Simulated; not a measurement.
# Sc on Nb(100): change of the work function, part 2 of 5

Aim: the work function of Nb(100) at several coverages of Sc (bridge site), and the dipole that each adsorbate carries.

Plane-wave DFT, PBEsol, built-in PAW.

So far, work function, upper face (eV): step 2 (the clean slab) 3.67.

## (3) Adsorbate added, k-mesh 5×5×1, coverage 0.25 ML

System of this step: Sc/Nb(100). The cell holds 21 atoms: 20 Nb and 1 Sc. Its edges and angles: a = 6.600 Å, b = 6.600 Å, c = 27.411 Å, α = 90.0°, β = 90.0°, γ = 90.0°. Vacuum lies along c.

The clean slab as it ended is repeated in the plane and the adsorbate is set on one face; the cell's size fixes the coverage, and the k-mesh shrinks with it to keep the sampling density about even. Adsorbate and upper layers relax, since the dipole depends on the height.

input.yaml

```yaml
crystal:
  lattice:
    - [6.6, 0.0, 0.0]
    - [0.0, 6.6, 0.0]
    - [0.0, 0.0, 27.4105753592]
  atoms:
    - { symbol: Nb, position: [0.0, 0.0, 0.3283404264] }
    - { symbol: Nb, position: [0.25, 0.25, 0.3885361712] }
    - { symbol: Nb, position: [0.0, 0.0, 0.4469386529] }
    - { symbol: Nb, position: [0.25, 0.25, 0.5077812904] }
    - { symbol: Nb, position: [0.0, 0.0, 0.5587615431] }
    - { symbol: Nb, position: [0.0, 0.5, 0.3283404264] }
    - { symbol: Nb, position: [0.25, 0.75, 0.3885361712] }
    - { symbol: Nb, position: [0.0, 0.5, 0.4469386529] }
    - { symbol: Nb, position: [0.25, 0.75, 0.5077812904] }
    - { symbol: Nb, position: [0.0, 0.5, 0.5587615431] }
    - { symbol: Nb, position: [0.5, 0.0, 0.3283404264] }
    - { symbol: Nb, position: [0.75, 0.25, 0.3885361712] }
    - { symbol: Nb, position: [0.5, 0.0, 0.4469386529] }
    - { symbol: Nb, position: [0.75, 0.25, 0.5077812904] }
    - { symbol: Nb, position: [0.5, 0.0, 0.5587615431] }
    - { symbol: Nb, position: [0.5, 0.5, 0.3283404264] }
    - { symbol: Nb, position: [0.75, 0.75, 0.3885361712] }
    - { symbol: Nb, position: [0.5, 0.5, 0.4469386529] }
    - { symbol: Nb, position: [0.75, 0.75, 0.5077812904] }
    - { symbol: Nb, position: [0.5, 0.5, 0.5587615431] }
    - { symbol: Sc, position: [0.25, 0.0, 0.6716595736] }
kpoints:
  mp_grid: { grid: [5, 5, 1] }
hamiltonian:
  xc: pbesol
scf:
  occupations: { method: fermi_dirac, width: 0.1 }
  convergence: { dr2_threshold: 1.0e-08 }
efield:
  axis: 3
  dipole_correction: true
  ramp_position: 0.97
  ramp_width: 0.06
relax:
  f_tol: 0.02
  max_steps: 60
  constraints: [{ sites: [0, 1, 5, 6, 10, 11, 15, 16] }]
output:
  bader: true
  dos: { projected: true, e_range: [-8, 4] }
  write_potential: true
  write_density: true
  volumetric_format: npy
  elf: true
```

The run is started by

```console
> dft run input.yaml --threads 4 --pin off --max-ram 12288MiB --backend cpu --events-out ev --progress --plain --runs-dir out
```

Numbers of over 12 decimals in the logs are rounded to 6 here.

The program printed:

```text
[...]
Crystal: 21 atoms, lattice volume = 1194.005 Å³
Basis set: ecut = 420 eV, 23283 PW (Γ), exchange–correlation on 90×90×384 points (8 copies of the dense FFT grid, shifted against one another)
Bands: 163, of which v1, the nominal top of the filled ones, is band 136 counted from 1 (135 counted from 0)
Symmetry: 4 space group operations
[...]
k-points: 9 of 25
[...]
SCF iter   1: F=—  HF=-92003.777004 eV  |F-HF|=—  |Δ(HF+E_count)|=         —  Δρ=8.35e-3  dr2=1.25e1  ethr=1.77e-3  p=0.330 e·Å  D=5.00e-2 V/Å  ΔV_dip=-1.37 eV  dr2_dipole=1.89e0  V_vac-E_F(+/−)=2.77/4.14 eV  ⟨swp⟩=11.4  Hψ=7275  notcnv=0
[...]
SCF iter  11: F=-92003.409993 eV  HF=-92003.409993 eV  |F-HF|=4.99e-9  |Δ(HF+E_count)|=   1.43e-8  Δρ=3.29e-7  dr2=2.79e-9  ethr=3.69e-12  p=0.202 e·Å  D=3.05e-2 V/Å  ΔV_dip=-0.84 eV  dr2_dipole=6.35e-12  V_vac-E_F(+/−)=2.96/3.80 eV  ⟨swp⟩=11.2  Hψ=10702  notcnv=0
SCF 1 converged in 11 iterations: F = -92003.409993 eV  dr2 = 2.79e-9
[...]
relax step   1: F+E_penalty+E_count = -92003.40999274 eV  Δ(F+E_penalty+E_count) = +0.000e0 eV  max|allowed force component| = 1.761e0 eV/Å  Δτ_max = 0.0000 Å  (11 SCF iters, accepted)
[...]
SCF iter   1: F=—  HF=-92003.873130 eV  |F-HF|=—  |Δ(HF+E_count)|=         —  Δρ=3.94e-3  dr2=9.36e-1  ethr=2.87e-4  p=0.202 e·Å  D=3.05e-2 V/Å  ΔV_dip=-0.84 eV  dr2_dipole=1.80e-1  V_vac-E_F(+/−)=2.96/3.80 eV  ⟨swp⟩=1.0  Hψ=4210  notcnv=0
[...]
eigensolver tolerance schedule calibrated: the retry pair's looser diagonalisation under-reported the residual by θ = 0.17 (0.16/decade); ethr = c·dr2/N_el runs at the constant in force after the calibration composes with the one it found (an armed cap, an earlier calibration), c = 3.7e-2
[...]
SCF iter   2: F=—  HF=-92003.827815 eV  |F-HF|=—  |Δ(HF+E_count)|=   4.53e-2  Δρ=1.83e-3  dr2=1.45e-1  ethr=1.28e-4  p=0.217 e·Å  D=3.30e-2 V/Å  ΔV_dip=-0.90 eV  dr2_dipole=2.29e-2  V_vac-E_F(+/−)=2.89/3.79 eV  ⟨swp⟩=2.2  Hψ=2234  notcnv=0
[...]
SCF iter  10: F=-92003.821305 eV  HF=-92003.821305 eV  |F-HF|=3.55e-9  |Δ(HF+E_count)|=   1.84e-8  Δρ=3.84e-7  dr2=5.80e-9  ethr=1.37e-12  p=0.208 e·Å  D=3.16e-2 V/Å  ΔV_dip=-0.87 eV  dr2_dipole=6.86e-10  V_vac-E_F(+/−)=2.93/3.79 eV  ⟨swp⟩=11.1  Hψ=9972  notcnv=0
SCF 2 converged in 10 iterations: F = -92003.821305 eV  dr2 = 5.80e-9
relax step   2: F+E_penalty+E_count = -92003.82130459 eV  Δ(F+E_penalty+E_count) = -4.113e-1 eV  max|allowed force component| = 1.889e0 eV/Å  Δτ_max = 0.1947 Å  (10 SCF iters, accepted)
SCF iter   1: F=—  HF=-92004.285165 eV  |F-HF|=—  |Δ(HF+E_count)|=         —  Δρ=4.74e-3  dr2=2.17e0  ethr=2.93e-3  p=0.208 e·Å  D=3.16e-2 V/Å  ΔV_dip=-0.87 eV  dr2_dipole=6.23e-1  V_vac-E_F(+/−)=2.95/3.81 eV  ⟨swp⟩=3.4  Hψ=2518  notcnv=0
[...]
SCF iter  10: F=-92004.222989 eV  HF=-92004.222989 eV  |F-HF|=2.91e-11  |Δ(HF+E_count)|=   1.69e-8  Δρ=2.43e-7  dr2=1.72e-9  ethr=3.69e-12  p=0.207 e·Å  D=3.14e-2 V/Å  ΔV_dip=-0.86 eV  dr2_dipole=1.82e-11  V_vac-E_F(+/−)=2.93/3.79 eV  ⟨swp⟩=10.4  Hψ=9568  notcnv=0
SCF 3 converged in 10 iterations: F = -92004.222989 eV  dr2 = 1.72e-9
relax step   3: F+E_penalty+E_count = -92004.22298947 eV  Δ(F+E_penalty+E_count) = -4.017e-1 eV  max|allowed force component| = 1.807e0 eV/Å  Δτ_max = 0.1903 Å  (10 SCF iters, accepted)
[... from here on, the SCF cycles and remarks between the steps are left out ...]
relax step   4: F+E_penalty+E_count = -92004.57253155 eV  Δ(F+E_penalty+E_count) = -3.495e-1 eV  max|allowed force component| = 1.445e0 eV/Å  Δτ_max = 0.1955 Å  (10 SCF iters, accepted)
relax step   5: F+E_penalty+E_count = -92004.81242277 eV  Δ(F+E_penalty+E_count) = -2.399e-1 eV  max|allowed force component| = 9.140e-1 eV/Å  Δτ_max = 0.1950 Å  (10 SCF iters, accepted)
relax step   6: F+E_penalty+E_count = -92005.02942160 eV  Δ(F+E_penalty+E_count) = -2.170e-1 eV  max|allowed force component| = 6.774e-1 eV/Å  Δτ_max = 0.2000 Å  (10 SCF iters, accepted)
relax step   7: F+E_penalty+E_count = -92005.21065805 eV  Δ(F+E_penalty+E_count) = -1.812e-1 eV  max|allowed force component| = 3.948e-1 eV/Å  Δτ_max = 0.2000 Å  (11 SCF iters, accepted)
relax step   8: F+E_penalty+E_count = -92005.26773354 eV  Δ(F+E_penalty+E_count) = -5.708e-2 eV  max|allowed force component| = 1.560e-1 eV/Å  Δτ_max = 0.1950 Å  (11 SCF iters, accepted)
relax step   9: F+E_penalty+E_count = -92005.26372305 eV  Δ(F+E_penalty+E_count) = +4.010e-3 eV  max|allowed force component| = 1.413e-1 eV/Å  Δτ_max = 0.0577 Å  (9 SCF iters, rejected (line search))
relax step  10: F+E_penalty+E_count = -92005.27359488 eV  Δ(F+E_penalty+E_count) = -5.861e-3 eV  max|allowed force component| = 3.803e-2 eV/Å  Δτ_max = 0.0288 Å  (9 SCF iters, accepted)
SCF iter   1: F=—  HF=-92005.273920 eV  |F-HF|=—  |Δ(HF+E_count)|=         —  Δρ=2.64e-4  dr2=1.17e-3  ethr=6.18e-5  p=0.173 e·Å  D=2.63e-2 V/Å  ΔV_dip=-0.72 eV  dr2_dipole=1.93e-5  V_vac-E_F(+/−)=3.09/3.81 eV  ⟨swp⟩=1.9  Hψ=1832  notcnv=0
[...]
SCF iter   7: F=-92005.274070 eV  HF=-92005.274070 eV  |F-HF|=1.25e-8  |Δ(HF+E_count)|=   5.97e-8  Δρ=4.96e-7  dr2=7.87e-9  ethr=3.69e-12  p=0.173 e·Å  D=2.63e-2 V/Å  ΔV_dip=-0.72 eV  dr2_dipole=1.28e-9  V_vac-E_F(+/−)=3.09/3.80 eV  ⟨swp⟩=7.9  Hψ=10940  notcnv=0
SCF 11 converged in 7 iterations: F = -92005.274070 eV  dr2 = 7.87e-9
relax step  11: F+E_penalty+E_count = -92005.27406960 eV  Δ(F+E_penalty+E_count) = -4.747e-4 eV  max|allowed force component| = 1.462e-2 eV/Å  Δτ_max = 0.0073 Å  (7 SCF iters, accepted)
NSCF: frozen V_eff on 9 k-points
the search or the solves at the SCF's close seem to have found levels that the self-consistency loop had missed (the run counts 1). By its estimate they hold 1.43e-10 electrons. The energies and the density leave them out; if the run goes on with those levels, later outputs use occupations computed again with them
[...]
SCF converged after 7 iterations
Free energy (F): -92005.274070 eV
[...]
Internal energy: -92004.390324 eV  (E = F + TS)
E sigma→0 (E₀):  -92004.832197 eV
Entropy (-TS):   -0.883745 eV (-42.083 meV/atom)
Fermi energy:    3.343405 eV
Dipole field:    D = 0.026241 V/Å  (p = 0.173150 e·Å, saw-weighted, corrected)
Work function:   Φ+ = 3.0854 eV   Φ− = 3.8046 eV
[...]
--- Forces (eV/Å), atoms counted from 1 ---
  atom   1  Nb    -0.01505760     0.00000000     1.52930454
  atom   2  Nb     0.00000000    -0.02311838    -1.50087116
  atom   3  Nb    -0.00224998     0.00000000     0.00646719
  atom   4  Nb     0.00000000    -0.00229740    -0.00022336
  atom   5  Nb    -0.01282434     0.00000000    -0.00877010
  atom   6  Nb    -0.04145551     0.00000000     1.56380530
  atom   7  Nb     0.00000000     0.02311838    -1.50087116
  atom   8  Nb     0.00043768     0.00000000    -0.00340093
  atom   9  Nb     0.00000000     0.00229740    -0.00022336
  atom  10  Nb    -0.00881247     0.00000000     0.00067580
  atom  11  Nb     0.01505760     0.00000000     1.52930454
  atom  12  Nb     0.00000000     0.01755563    -1.59041037
  atom  13  Nb     0.00224998     0.00000000     0.00646719
  atom  14  Nb     0.00000000     0.01192469    -0.00387031
  atom  15  Nb     0.01282434     0.00000000    -0.00877010
  atom  16  Nb     0.04145551     0.00000000     1.56380530
  atom  17  Nb     0.00000000    -0.01755563    -1.59041037
  atom  18  Nb    -0.00043768     0.00000000    -0.00340093
  atom  19  Nb     0.00000000    -0.01192469    -0.00387031
  atom  20  Nb     0.00881247     0.00000000     0.00067580
  atom  21  Sc     0.00000000     0.00000000     0.01462444
  max |Σ_I F_I| component: 3.76e-5 eV/Å
--- Band table (eV; the first three rows and the last of 9) ---
  k-point 0: bands = [... 132 lower, 3.4423, 3.4723, 3.5290, 3.5913, 3.5924, 3.6750, 3.7531, 3.7638, ... 23 higher]
  k-point 1: bands = [... 132 lower, 3.2818, 3.2975, 3.3826, 3.4741, 3.5824, 3.6909, 3.7027, 3.8345, ... 23 higher]
  k-point 2: bands = [... 132 lower, 3.1540, 3.2242, 3.3602, 3.4069, 3.4301, 3.4768, 3.5302, 3.8247, ... 23 higher]
  k-point 8: bands = [... 132 lower, 2.6768, 2.8763, 2.9178, 2.9634, 3.2154, 3.3491, 3.4590, 3.5422, ... 23 higher]
--- Relaxed structure (11 steps of the walk, 10 accepted, 0 SCFs on fresh bases) ---
  F+E_penalty+E_count = -92005.27406960 eV   max|allowed force component| = 1.462e-2 eV/Å
  atoms:
    - { symbol: Nb, position: [0.0, 0.0, 0.328340] }
    - { symbol: Nb, position: [0.250000, 0.250000, 0.3885361712] }
    - { symbol: Nb, position: [0.00271112, 0.0, 0.445797] }
    - { symbol: Nb, position: [0.250000, 0.250674, 0.510885] }
    - { symbol: Nb, position: [-0.034157, 0.0, 0.558072] }
    - { symbol: Nb, position: [0.0, 0.500000, 0.328340] }
    - { symbol: Nb, position: [0.250000, 0.75, 0.3885361712] }
    - { symbol: Nb, position: [0.00474691, 0.500000, 0.447389] }
    - { symbol: Nb, position: [0.250000, 0.749326, 0.510885] }
    - { symbol: Nb, position: [0.00216843, 0.500000, 0.561386] }
    - { symbol: Nb, position: [0.500000, 0.0, 0.328340] }
    - { symbol: Nb, position: [0.75, 0.250000, 0.3885361712] }
    - { symbol: Nb, position: [0.497289, 0.0, 0.445797] }
    - { symbol: Nb, position: [0.75, 0.257910, 0.505179] }
    - { symbol: Nb, position: [0.534157, 0.0, 0.558072] }
    - { symbol: Nb, position: [0.500000, 0.500000, 0.328340] }
    - { symbol: Nb, position: [0.75, 0.75, 0.3885361712] }
    - { symbol: Nb, position: [0.495253, 0.500000, 0.447389] }
    - { symbol: Nb, position: [0.75, 0.742090, 0.505179] }
    - { symbol: Nb, position: [0.497832, 0.500000, 0.561386] }
    - { symbol: Sc, position: [0.250000, 0.0, 0.621774] }
--- Bader charges: 21 sites ---
  site symbol  charge [e]  shift [e]
     0     Nb     -0.0797     0.0000
     1     Nb      0.0142     0.0000
     2     Nb      0.1210     0.0000
     3     Nb      0.0479     0.0000
     4     Nb     -0.4570     0.0000
     5     Nb     -0.0767     0.0000
     6     Nb      0.0142     0.0000
     7     Nb      0.1109     0.0000
     8     Nb      0.0478     0.0000
     9     Nb     -0.0510     0.0000
    10     Nb     -0.0797     0.0000
    11     Nb      0.0344     0.0000
    12     Nb      0.1210     0.0000
    13     Nb     -0.0188     0.0000
    14     Nb     -0.4570     0.0000
    15     Nb     -0.0767     0.0000
    16     Nb      0.0344     0.0000
    17     Nb      0.1108     0.0000
    18     Nb     -0.0189     0.0000
    19     Nb     -0.0510     0.0000
    20     Sc      0.7097     0.0000
  estimated error of the sums over rays = 9.5e-4 e
```

The job ended after 17 min (4 threads of Intel Xeon Platinum 8259CL at 2.50GHz (Skylake/Cascade Lake), shared host; peak memory 4.6 GiB).

Relaxation path:

```csv
step,energy less that of the first step (eV),largest force component (eV/Å)
1,0.0000,1.7614
2,-0.4113,1.8887
3,-0.8130,1.8068
4,-1.1625,1.4453
5,-1.4024,0.9140
6,-1.6194,0.6774
7,-1.8007,0.3948
8,-1.8577,0.1560
9,-1.8537,0.1413
10,-1.8636,0.0380
11,-1.8641,0.0146
```

Relaxation step 9 was tried and not accepted.

The run keeps the 4 symmetry operations that it works with, so distortions that break them were not tested.

The atoms that moved most (Å):

```csv
atom,dx,dy,dz,length
Sc21,0.000,0.000,-1.367,1.367
Nb15,0.225,0.000,-0.019,0.226
Nb5,-0.225,0.000,-0.019,0.226
Nb14,0.000,0.052,-0.071,0.088
Nb19,0.000,-0.052,-0.071,0.088
Nb4,0.000,0.004,0.085,0.085
Nb9,0.000,-0.004,0.085,0.085
Nb10,0.014,0.000,0.072,0.073
```

Final coordinates:

```
Nb Sc
1.0
     6.60000    0.00000    0.00000
     0.00000    6.60000    0.00000
     0.00000    0.00000   27.41058
Nb Sc
20 1
Cartesian
  0.0000 0.0000 9.0000
  1.6500 1.6500 10.6500
  0.0179 0.0000 12.2195
  1.6500 1.6545 14.0036
  -0.2254 0.0000 15.2971
  0.0000 3.3000 9.0000
  1.6500 4.9500 10.6500
  0.0313 3.3000 12.2632
  1.6500 4.9455 14.0036
  0.0143 3.3000 15.3879
  3.3000 0.0000 9.0000
  4.9500 1.6500 10.6500
  3.2821 0.0000 12.2195
  4.9500 1.7022 13.8473
  3.5254 0.0000 15.2971
  3.3000 3.3000 9.0000
  4.9500 4.9500 10.6500
  3.2687 3.3000 12.2632
  4.9500 4.8978 13.8473
  3.2857 3.3000 15.3879
  1.6500 0.0000 17.0432
```

This step gave:

- energy at zero smearing: -92004.8322 eV
- work function, upper face: 3.085 eV
- work function, lower face: 3.805 eV
- dipole along the normal: 0.1731 e·Å
- step between the vacuum levels: -0.7193 eV

Running mean over 1.65 Å of the planar mean; the ramp of the sawtooth is left out. Electron's electrostatic potential energy less the Fermi level against z:

```csv
z (Å),electron's electrostatic potential energy less the Fermi level (eV)
4,3.80
5,3.79
6,3.70
7,2.96
8,-2.72
9,-10.5
10,-10.9
11,-11.3
12,-11.3
13,-10.7
14,-11.9
15,-12.8
16,-7.01
17,-0.299
18,1.84
19,2.90
20,3.06
21,3.08
22,3.08
23,3.09
24,3.09
```

The density of states has structure finer than the step of the table below, so its rows give means over 0.25 eV, whole bins alone (the curve runs from -8 to 1.65 eV). Peaks (eV: height): -2.290: 60.3, -2.140: 55.4, -2.050: 52.3, -1.830: 44.8, -1.620: 47.4, -1.530: 46.4, 0.240: 44.7.

Density of states against energy, zero at the Fermi level; means over each step:

```csv
energy (eV),density of states (states/eV a cell)
-5.75,0
-5.50,0.780
-5.25,1.36
-5.00,1.45
-4.75,2.53
-4.50,1.10
-4.25,2.18
-4.00,4.65
-3.75,11.4
-3.50,14.1
-3.25,22.7
-3.00,27.7
-2.75,26.0
-2.50,21.9
-2.25,34.4
-2.00,23.0
-1.75,30.3
-1.50,31.3
-1.25,31.1
-1.00,32.1
-0.75,26.5
-0.50,28.4
-0.25,28.2
0.00,24.0
0.25,29.5
0.50,28.4
0.75,26.9
1.00,19.4
1.25,20.9
1.50,23.6
```

Projected DOS per atom over height of the atomic layer and energy from the Fermi level. Layers: Nb4 Nb4 Nb4 Nb4 Nb4 Sc from below.

Ten even steps from '_' (0.00 states/eV) to '@' (3.29 states/eV), each cell a mean:
```
==..::..--@@
--......--@@
##::::::==##
**::::::==**
++------==--
==------==--
++====--++--
======++==..
--==::==--..
----------__
--======--..
..::----::__
__........__
____________
____________
____________
____________
____________
____________
____________
____________
____________
```
Columns: height of the atomic layer (Å) from 9 to 17.0 (not evenly spaced); rows upwards: energy from the Fermi level (eV) from -7.96 to 1.65.

Valence density in the ca plane at fractional y = 0.000, with atoms of Nb and Sc within 0.2 Å of it. It is the smooth field of the valence electrons, not physical close to the nuclei.

Ten even steps from '0' (0.0 e/Å³) to '9' (7.0 e/Å³), each cell a mean:
```
25763000026762000157651000000000000000000000
02331000012321000135641000000000000000000000
00000000000000000012210000000000000000000000
00000000000000000000000000000000000000000000
00000000000000000000000000000000000000000000
00000000000000000001100000000000000000000000
01210000001210000024420000000000000000000000
14652000014652000146751000000000000000000000
26663000026663000147751000000000000000000000
25763000026762000025531000000000000000000000
02431000013431000001110000000000000000000000
00000000000000000000000133100000000000000000
00000000000000000000001598400000000000000000
00000000000000000000001599500000000000000000
00000000000000000000000366200000000000000000
01210000001210000000000011000000000000000000
14652000014652000013320000000000000000000000
26663000026663000146641000000000000000000000
```
Columns run along c (16.0 Å, from fractional 0.30 to 0.88 of the cell), rows up along a (6.6 Å). Atoms in or near the plane, at fractional coordinates: Nb at (0.33, 0.00), Nb at (0.45, 0.00), Nb at (0.56, 0.97), Nb at (0.33, 0.50), Nb at (0.45, 0.50), Nb at (0.56, 0.53), Sc at (0.62, 0.25).

Electrostatic potential energy in the ca plane at fractional y = 0.000, with atoms of Nb and Sc within 0.2 Å of it. With pseudopotentials it is smooth inside the atoms' cores, unlike the true potential.

Ten even steps from '0' (-76 eV) to '9' (7 eV), each cell a mean:
```
51004899851015899720016899999999999999999999
75347999975347999741137999999999999999999999
88788999998789999975578999999999999999999999
99999999999999999998889999999999999999999999
99999999999999999999999999999999999999999999
99899999999999999987789999999999999999999999
86568999986568999853258999999999999999999999
62125899862126899730026999999999999999999999
50003899840004899720016899999999999999999999
51004899851014899852247899999999999999999999
74346999974347999986678888899999999999999999
88788999998789999999988655789999999999999999
99999999999999999999997411479999999999999999
99999999999999999999997300478999999999999999
98889999999889999999998533689999999999999999
86568999986568999988888777889999999999999999
62125899862025899864468889999999999999999999
50003899840004899730027899999999999999999999
```
Columns run along c (16.0 Å, from fractional 0.30 to 0.88 of the cell; values clipped at the 3rd and 97th percentile), rows up along a (6.6 Å). Atoms in or near the plane, at fractional coordinates: Nb at (0.33, 0.00), Nb at (0.45, 0.00), Nb at (0.56, 0.97), Nb at (0.33, 0.50), Nb at (0.45, 0.50), Nb at (0.56, 0.53), Sc at (0.62, 0.25).

ELF in the ca plane at fractional y = 0.000, with atoms of Nb and Sc within 0.2 Å of it. It is the smooth field of the valence electrons, not physical close to the nuclei.

Ten even steps from '0' (0.00) to '9' (0.74), each cell a mean:
```
89688354279797233595497345554321000000000000
58985366347884354488995224432210000000000000
23433566533332465346752122221100000000000000
22356655654334555543322232210000000000000000
33467655665445555554333332210000000000000000
12234666543223555434432222211000000000000000
36763466435653355379984123332100000000000000
79997355269996244596696235543211000000000000
98379344278378333596596345543321100000000000
89688354279697244379984333222222100000000000
58985365348985356446642233211122210000000000
13433566533332466543221588620012210000000000
22356655664334555566524856950012211000000000
23467655665445654567624834960012211000000000
12334566543223566554322788830012210000000000
36764466435763366433321356410122210000000000
79997355269897245368863222111222110000000000
98379344278278334498796344433321100000000000
```
Columns run along c (16.0 Å, from fractional 0.30 to 0.88 of the cell), rows up along a (6.6 Å). Atoms in or near the plane, at fractional coordinates: Nb at (0.33, 0.00), Nb at (0.45, 0.00), Nb at (0.56, 0.97), Nb at (0.33, 0.50), Nb at (0.45, 0.50), Nb at (0.56, 0.53), Sc at (0.62, 0.25).

The relaxation took 11 steps and lowered the energy by 1.9 eV; the largest force on the free atoms ends at 0.015 eV/Å.

By hand: a sheet of dipoles makes a step −p/(ε₀A) in the electron's potential. With e/ε₀ = 180.95 V·Å, p = 0.1731 e·Å and A = 43.56 Å², that is −180.95 × (0.1731) / 43.56 = -0.719 eV, and the two vacuum levels of the run differ by -0.719 eV.

The covered face has 3.09 eV, -0.59 eV against the clean one; the bare back face has moved by -0.01 eV, a measure of how thin the slab is.

(Part 2 of 5 ends here.)

[Logs are printed without paths, hosts, clocks, repeated set-up lines and the standing remarks that a program may print on its own settings, such as how far it seeks lower states.]

[Hosts, paths, dates, database ids (printed as entryN), source tags and the programs' standing remarks are cut or masked in the printed files.]

[Maps of the electrostatic potential energy from the program leave out the sawtooth potential of an applied field or a dipole correction, so their vacuum need not be flat; planar profiles and work functions include it.]

[The density of states shown here was stored with 400 of the rows of the run's finer table, so its peaks can read low, often by over a quarter, or be missed, and its means over a window can be off by a tenth or more.]
